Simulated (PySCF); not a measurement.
Gas-phase reaction: 4 CH₃OH + 3 C₆H₆ ⇌ 2 HCOOH + 5 C₄H₆ (butadiene)

Computed with PySCF and rigid-rotor harmonic-oscillator thermochemistry at 1 bar. The comparison is the NASA 1993 polynomial table, which mixes measured and estimated data. † marks an energy on the PBE0/def2-TZVP geometry and frequencies; other levels use their own. CCSD(T) freezes the core. 6-31G* has spherical d functions here. All species are closed-shell singlets. B3LYP is the form with VWN-RPA correlation. CCSD(T) isn't extrapolated to the basis-set limit. The harmonic model lacks anharmonicity and excited electronic states, which grow with temperature; levels with a mode under 35 cm⁻¹ are left out. Internal rotation in CH₃OH, HCOOH, C₄H₆ (butadiene) is treated as a harmonic vibration of one conformer, which makes the entropy rough.

ΔH° and ΔS° at 298 K: table 348 kJ, 125 J/K; B3LYP/6-31G* 322 kJ, 124 J/K; B3LYP/def2-TZVP† 310 kJ, 121 J/K; CCSD(T)/def2-SVP† 309 kJ, 121 J/K.

Task: With the heat capacities included, give log10 K at 500, 600, 1600, 1800, 2000 K for each.

Result: 
```csv
T (K),table,B3LYP/6-31G*,B3LYP/def2-TZVP†,CCSD(T)/def2-SVP†
500,-29.4,-26.9,-25.9,-25.7
600,-23.0,-21.2,-20.3,-20.2
1600,-1.6,-2.9,-2.7,-2.6
1800,-0.1,-1.6,-1.5,-1.5
2000,1.2,-0.6,-0.6,-0.5
```
Ten kJ in ΔG° is worth 1.04 decades in K at 500 K and 0.26 at 2000 K. Holding ΔH° and ΔS° at their 298 K values would give -2.6 (table), -1.9 (B3LYP/6-31G*), -1.8 (B3LYP/def2-TZVP†) at 2000 K.
